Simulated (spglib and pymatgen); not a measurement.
An unreduced description of a crystal follows.

```xyz
34
Lattice="-2.6354 -4.5118 9.0533 6.5023 -2.8098 -2.6733 6.2388 9.8987 -5.9506" Properties=species:S:1:pos:R:3 pbc="T T T"
K      9.9260     2.7240    -1.2631
K      6.0214    -0.2200     3.0553
K      2.7750     1.4354     4.1401
K      8.0082     0.1935    -3.2680
O      3.5257    -1.6750     5.0133
O      5.9285    -1.2204    -1.6043
O      1.0467    -2.4077     3.9757
O     11.2504     5.4385    -5.4341
O      6.8330     2.3809    -1.3882
O      4.1463    -1.7638     0.1169
O      5.2707     2.8904     2.1821
O      8.4973     6.6281    -4.3022
O      2.6019     0.2171    -0.2367
O      6.5720     8.7736    -5.0585
O      0.9651    -0.5685     6.0660
O      4.5988     3.3463    -0.4697
O      2.9345    -0.9009     2.4443
O      7.8314     1.7839     1.1294
O      6.0555     4.9903    -2.3383
O     -0.7355    -2.9511     5.6970
O      6.9866     4.4378     0.5073
O      4.8598    -3.0464     3.2006
O      5.3764     0.7369     0.4804
O      6.6838    -2.5210     0.9029
O      4.4453     1.2895    -2.3652
O      2.5911    -4.3886     4.3293
Sb     2.2182    -1.5250     0.6997
Sb     4.4245    -0.0994    -0.9558
Sb     2.9748    -2.6465     3.3929
Sb     5.5682    -2.9726    -0.6775
Sb     6.1527     2.5320     0.4820
Sb    -0.3752    -1.1989     4.7702
Sb     5.2792     3.1953    -2.3399
Sb     0.7686    -4.0720     5.0485
```

**Question.** Find the space group, the conventional cell and the occupied Wyckoff positions.

**Answer.** Monoclinic, point group 2/m, Pearson symbol mS68; the primitive cell holds 34 atoms. Sites, in one of the equivalent choices of origin:

Space group C2/m (No. 12); a = 19.487 Å, b = 7.571 Å, c = 7.185 Å, α = 90.00°, β = 94.68°, γ = 90.00°

```csv
atom,site,symmetry,x,y,z
K,4i,m,0.2411,0.0000,0.0037
K,4i,m,0.0123,0.0000,0.2619
Sb,4i,m,0.0720,0.5000,0.0966
Sb,4i,m,0.4245,0.0000,0.3842
Sb,8j,1,0.1746,0.2424,0.4345
O,8j,1,0.1298,0.3031,0.1874
O,8j,1,0.2646,0.2883,0.3321
O,8j,1,0.0875,0.2442,0.5675
O,4g,2,0.0000,0.3282,0.0000
O,4i,m,0.1614,0.0000,0.3533
O,4i,m,0.3816,0.0000,0.1347
O,4i,m,0.3332,0.0000,0.4926
O,4i,m,0.0238,0.5000,0.3445
```

The structure is the DFT-relaxed one (GGA, GGA+U or r2SCAN) of Materials Project entry mp-27140. Worked out with spglib and pymatgen to 0.01 Å.
